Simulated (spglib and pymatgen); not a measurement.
# DyAl$_{3}$: a form to analyse

This cell was written in a non-standard basis with a shifted origin.

```yaml
crystal:
  lattice:
    - [0.00000, -4.22854, 4.22854]
    - [-4.22854, 4.22854, -4.22854]
    - [-4.22854, -4.22854, -4.22854]
  atoms:
    - { symbol: Al, position: [0.17271, 0.22104, 0.30492] }
    - { symbol: Al, position: [0.17271, 0.72104, 0.80492] }
    - { symbol: Al, position: [0.17271, 0.47104, 0.55492] }
    - { symbol: Al, position: [0.67271, 0.22104, 0.30492] }
    - { symbol: Al, position: [0.67271, 0.72104, 0.80492] }
    - { symbol: Al, position: [0.17271, 0.97104, 0.05492] }
    - { symbol: Dy, position: [0.67271, 0.97104, 0.05492] }
    - { symbol: Dy, position: [0.67271, 0.47104, 0.55492] }
```

Question: Find the space group, the conventional cell and the occupied Wyckoff positions.

Answer: Cubic, point group m-3m, Pearson symbol cP4, Cu3Au type structure; the primitive cell holds 4 atoms. Sites, in one of the equivalent choices of origin:

Space group Pm-3m (No. 221); a = b = c = 4.2285 Å, α = β = γ = 90.00°

```
atom  site  symmetry       x       y       z
----  ----  --------  ------  ------  ------
Dy      1a      m-3m  0.0000  0.0000  0.0000
Al      3c    4/mm.m  0.0000  0.5000  0.5000
```

Coordinates from mp-567589 of the Materials Project (computed, not measured). Analysis: spglib and pymatgen, 0.01 Å.
